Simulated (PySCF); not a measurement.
Pb(Br)2 anion (Br2Pb), SMILES [Br][Pb][Br] (connectivity only; charge and spin as stated), charge -1, multiplicity 2. Atoms are numbered in the order given.

```xyz
3

Pb     0.0000     0.0000     0.7981
Br     0.0000     2.1955    -0.9350
Br     0.0000    -2.1955    -0.9350
```
Charge -1, spin multiplicity 2.

Geometry optimised at PBE0-D3(BJ)/def2-SVPD. The spin state was assumed, not searched. The isomer is the one that the SMILES or the coordinates give; other isomers of the formula were not compared. The def2 effective core potentials stand for the cores of Pb; spin–orbit coupling is left out.

All values below come from PySCF with PBE/def2-TZVPD.

Mulliken values depend strongly on the basis, most of all with diffuse functions as here. ESP charges are fitted to the potential on shells at 1.4 to 2.0 van der Waals radii. Atomic charges (e):

```tsv
atom	ESP fit	Mulliken	Mulliken spin
Pb1	…	0.09	1.03
Br2	…	-0.54	-0.01
Br3	…	-0.54	-0.01
```

Complete the blanks. (The exact figures need the calculation; the answer reports its results.)


- Pb1, ESP fit: -0.05
- Br2, ESP fit: -0.47
- Br3, ESP fit: -0.47
